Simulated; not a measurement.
CH2AlCl, SMILES `[AlH2][C]Cl` (excited singlet) (charge 0, multiplicity 1). This singlet is an excited state, 0.62 eV above the relaxed triplet at the level frozen-core CCSD(T)/cc-pVTZ // PBE0-D3(BJ)/def2-TZVP.

Cartesian coordinates (Å):
```xyz
5

Al    -0.7951     0.0365     0.0076
C      1.0482    -0.0478    -0.0119
Cl     2.6532    -0.1221    -0.0133
H     -1.5190    -1.3658    -0.0535
H     -1.3873     1.4992     0.0711
```
Charge 0, spin multiplicity 1.

Frozen-core energies in cc-pVDZ from the program at a geometry from PBE0-D3(BJ)/def2-TZVP; the HF reference has <S^2> = 0.00 (restricted, and unstable towards unrestricted orbitals) and the T1 diagnostic is 0.026.

| level | energy (Ha) |
|---|---|
| HF | -740.30709 |
| MP2 | -740.61763 |
| CCSD | -740.66059 |
| CCSD(T) | -740.67245 |

Task: Estimate the energies of CCSDT and CCSDT(Q), and give each level's difference from CCSDT(Q).

Result: 
```csv
level,energy (Ha),difference from CCSDT(Q) (mHa)
MP2,-740.61763,57.77
CCSD,-740.66059,14.80
CCSD(T),-740.67245,2.95
CCSDT,-740.67421,1.19
CCSDT(Q),-740.67540,0.00
```
